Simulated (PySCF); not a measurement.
Gas-phase reaction: 2 C4H10 (isobutane) + 2 C2H2 (acetylene) = 3 C4H8 (cyclic)

Method: PySCF energies (xtb for GFN2) plus ideal-gas RRHO corrections (1 bar). The comparison is the NASA 1993 polynomial table, which mixes measured and estimated data. † marks an energy on the PBE0/def2-TZVP geometry and frequencies; other levels use their own. MP2 and CCSD(T) freeze the core. 6-31G* has spherical d functions here. All species are closed-shell singlets. B3LYP is the form with VWN-RPA correlation. MP2 isn't extrapolated to the basis-set limit. CCSD(T) isn't extrapolated to the basis-set limit. The table's entry may be an old estimate for C4H8 (cyclic) (not checked at source).

| level | ΔH°(298 K), kJ |
|---|---|
| table | -101.2 |
| B3LYP/6-31G* | -161.8 |
| CCSD(T)/def2-SVP† | ___ |
| GFN2-xTB | -296.1 |
| MP2/def2-SVP† | -137.6 |
| MP2/def2-TZVPP† | -120.8 |
| PBE/def2-SVP | -213.3 |
| PBE/def2-TZVP† | ___ |
| PBE0/def2-SVP† | ___ |
| PBE0/def2-TZVP | ___ |
| ωB97M-V/def2-TZVP† | -140.0 |

Problem. Some entries are withheld; supply them.

Solution. 
- CCSD(T)/def2-SVP†, ΔH°(298 K), kJ: -131.1
- PBE/def2-TZVP†, ΔH°(298 K), kJ: -164.9
- PBE0/def2-SVP†, ΔH°(298 K), kJ: -237.4
- PBE0/def2-TZVP, ΔH°(298 K), kJ: -193.3
